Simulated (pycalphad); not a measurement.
All values are pycalphad results on the COST 507 light-alloy database (1999) (1 atm), not direct measurements. The data set is of 1999 and partly superseded. Phase fractions are per mole of atoms.

**Question.** Give the equilibrium state of Cu-73.35Mg (wt.%) at 487 °C.

**Answer.** liquid, fraction 0.756, with 66.5 Mg wt.%; hcp, fraction 0.244, with 99.87 Mg wt.%.

**Question.** Give the equilibrium state of Cu-73.35Mg (wt.%) at 367 °C.

**Answer.** 
```
T = 640.00 K, P = 101325 Pa, N = 1 mol of atoms
G = -28113 J/mol, H = 5642 J/mol, S = 52.74 J/(mol K)  (SER reference)
chemical potentials (J/mol): Cu -52371, Mg -24742
phase             fraction      x(Cu)      x(Mg)
HCP_A3              0.6342   0.000105     0.9999
CUMG2               0.3658     0.3333     0.6667
```

Database names, with the compositions (at.%) that they take in these runs: CUMG2: Mg 67 Cu 33. HCP_A3 is hcp.
